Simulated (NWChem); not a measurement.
|  | SMILES | formula | geometry optimised at |
|---|---|---|---|
| A | C[Se][SiH3] | CH6SeSi | PBE0/def2-SVP |
| B | F[Se]F | SeF2 | PBE0-D3(BJ)/def2-TZVP |
| C | C[S][Mg][CH3] | C2H6MgS | PBE0/def2-SVP |
| D | [Sn]([F])([F])([F])[NH2] | SnNH2F3 | PBE-D3(BJ)/def2-SVP |

Problem. Rank by vertical ionisation energy (ΔSCF), lowest first, as NWChem gives it at B3LYP/def2-SVP; def2 core potentials past Kr. Flexible species stand in one conformer each, which need not be the lowest.

Solution. C (8.49 eV), A (8.73 eV), B (9.87 eV), D (11.46 eV)
